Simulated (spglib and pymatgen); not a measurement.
Space group P3₁21 (No. 152); a = 7.110 Å, b = 7.110 Å, c = 10.133 Å, α = 90.00°, β = 90.00°, γ = 120.00°

```csv
atom,site,symmetry,x,y,z
Hg,6c,1,0.1944,0.5055,0.3169
Hg,3a,.2.,0.2907,0.2907,0.0000
S,3a,.2.,0.7678,0.7678,0.0000
O,6c,1,0.4119,0.1139,0.4301
O,6c,1,0.1471,0.4752,0.0480
O,6c,1,0.1943,0.1585,0.2617
```

Problem. Decompose the zone-centre vibrations into irreducible representations and say which are IR or Raman active.

Solution. Point group 32, 30 atoms in the primitive cell, 90 modes. Γ = 14A1 + 16A2 + 30E. Acoustic: A2 + E. IR active: 15A2 + 29E. Raman active: 14A1 + 29E. Silent: none. (Labels as in phonopy's character tables, standard setting.)

Structure: Materials Project mp-560316, relaxed with DFT. By spglib and pymatgen, symprec 0.01 Å.
